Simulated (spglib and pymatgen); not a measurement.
This cell was written in a non-standard basis with a shifted origin.

```
Ca2TaCrO6
1.0
    2.85920     1.04207    -9.10219
   -7.36814     1.85545     8.00667
   -1.35049     7.07055    -3.05786
Ca Cr O Ta
4 2 12 2
Direct
  0.52997   0.22220   0.09327
  0.55697   0.24620   0.59027
  0.43977   0.63200   0.18347
  0.46677   0.65600   0.68047
  0.49837   0.43910   0.88687
  0.49837   0.93910   0.88687
  0.50602   0.90010   0.63047
  0.08417   0.48120   0.13727
  0.93457   0.12660   0.11287
  0.49072   0.97810   0.14327
  0.08652   0.98060   0.04997
  0.91022   0.89760   0.72377
  0.88397   0.57600   0.16347
  0.06217   0.75160   0.66087
  0.32437   0.30880   0.22467
  0.91257   0.39700   0.63647
  0.67237   0.56940   0.54907
  0.11277   0.30220   0.61027
  0.49837   0.93910   0.38687
  0.49837   0.43910   0.38687
```

### Question
Find the space group, the conventional cell and the occupied Wyckoff positions.

### Answer
Monoclinic, point group 2/m, Pearson symbol mP20; the primitive cell holds 20 atoms. Sites, in one of the equivalent choices of origin:

Space group P2₁/c (No. 14); a = 5.4705 Å, b = 5.5893 Å, c = 9.5183 Å, α = γ = 90.00°, β = 124.95°

```json
[
 {"atom": "Ca", "site": "4e", "symmetry": "1", "x": "0.2620", "y": "0.0451", "z": "0.2515"},
 {"atom": "Ta", "site": "2c", "symmetry": "-1", "x": "0.0000", "y": "0.0000", "z": "0.5000"},
 {"atom": "Cr", "site": "2b", "symmetry": "-1", "x": "0.5000", "y": "0.5000", "z": "0.5000"},
 {"atom": "O", "site": "4e", "symmetry": "1", "x": "0.1622", "y": "0.4747", "z": "0.2487"},
 {"atom": "O", "site": "4e", "symmetry": "1", "x": "0.2512", "y": "0.7902", "z": "0.0467"},
 {"atom": "O", "site": "4e", "symmetry": "1", "x": "0.3362", "y": "0.2941", "z": "0.0437"}
]
```

Coordinates from mp-1214103 of the Materials Project (computed, not measured). Worked out with spglib and pymatgen to 0.01 Å.
